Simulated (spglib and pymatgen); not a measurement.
```cif
data_I8O8Pb12
_chemical_formula_sum 'Pb12 I8 O8'
_space_group_name_H-M_alt 'Pnma'
_space_group_IT_number 62
_space_group_name_Hall '-P 2ac 2n'
_cell_length_a 18.12188
_cell_length_b 5.98228
_cell_length_c 7.67607
_cell_angle_alpha 90.000
_cell_angle_beta 90.000
_cell_angle_gamma 90.000
loop_
_space_group_symop_operation_xyz
  'x, y, z'
  '-x, -y, -z'
  '-x+1/2, -y, z+1/2'
  'x+1/2, y, -z+1/2'
  'x+1/2, -y+1/2, -z+1/2'
  '-x+1/2, y+1/2, z+1/2'
  '-x, y+1/2, -z'
  'x, -y+1/2, z'
loop_
_atom_site_label
_atom_site_type_symbol
_atom_site_symmetry_multiplicity
_atom_site_Wyckoff_symbol
_atom_site_fract_x
_atom_site_fract_y
_atom_site_fract_z
_atom_site_occupancy
Pb1 Pb 4 c 0.15959 0.75000 0.02314 1
Pb2 Pb 4 c 0.02744 0.25000 0.14756 1
Pb3 Pb 4 c 0.10548 0.25000 0.71467 1
I1 I 4 c 0.06458 0.75000 0.40307 1
I2 I 4 c 0.24104 0.25000 0.17499 1
O1 O 8 d 0.07380 0.00006 0.91916 1
```

Q: Do the factor-group analysis of the Γ-point phonons.

A: Point group mmm, 28 atoms in the primitive cell, 84 modes. Γ = 13Ag + 8B1g + 13B2g + 8B3g + 8Au + 13B1u + 8B2u + 13B3u. Acoustic: B1u + B2u + B3u. IR active: 12B1u + 7B2u + 12B3u. Raman active: 13Ag + 8B1g + 13B2g + 8B3g. Silent: 8Au. (Labels as in phonopy's character tables, standard setting.)

Q: State what symmetry allows for the dielectric, piezoelectric and elastic tensors.

A: 
```
Item                                                                                    Value
------------------------  -------------------------------------------------------------------
Point group                                                                               mmm
Centre of inversion                                                                       yes
Chiral (Sohncke) group                                                                     no
Spontaneous polarisation                                                            forbidden
Dielectric tensor                                       3 independent; non-zero ε11, ε22, ε33
Piezoelectric tensor                                                                 all zero
Elastic tensor            9 independent; non-zero C11, C12, C13, C22, C23, C33, C44, C55, C66
```

(Cartesian frame: a along x, b in the xy plane; Voigt indices.)

Coordinates from mp-619661 of the Materials Project (computed, not measured). Analysis: spglib and pymatgen, 0.01 Å.
